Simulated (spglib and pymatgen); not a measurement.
Space group I4/mcm (No. 140); a = b = 7.607 Å, c = 14.061 Å, α = β = γ = 90.00°

| atom | site | symmetry | x | y | z |
|---|---|---|---|---|---|
| Dy | 4c | 4/m.. | 0.0000 | 0.0000 | 0.0000 |
| Dy | 16l | ..m | 0.1700 | 0.3300 | 0.1473 |
| Ga | 4a | 422 | 0.0000 | 0.0000 | 0.2500 |
| Ga | 8h | m.2m | 0.3787 | 0.1213 | 0.0000 |

All Dy atoms are moved by 0.15 Å along [100], the rest is kept.

Problem. What space group results, and how do the sites split?

Solution. Orthorhombic, point group mm2 (order 4, from 16), Pearson symbol oI32. Sites in one of the equivalent settings:

Space group Ima2 (No. 46); a = 14.061 Å, b = 7.607 Å, c = 7.607 Å, α = 90.00°, β = 90.00°, γ = 90.00°

| atom | site | symmetry | x | y | z |
|---|---|---|---|---|---|
| Dy | 4b | m.. | 0.2500 | 0.0000 | 0.2303 |
| Dy | 8c | 1 | 0.1027 | 0.3300 | 0.0603 |
| Dy | 8c | 1 | 0.1027 | 0.6700 | 0.4002 |
| Ga | 4a | ..2 | 0.0000 | 0.0000 | 0.2500 |
| Ga | 4b | m.. | 0.2500 | 0.3788 | 0.3713 |
| Ga | 4b | m.. | 0.2500 | 0.6213 | 0.1287 |

Structure: Materials Project mp-542342, relaxed with DFT. By spglib and pymatgen, symprec 0.01 Å.
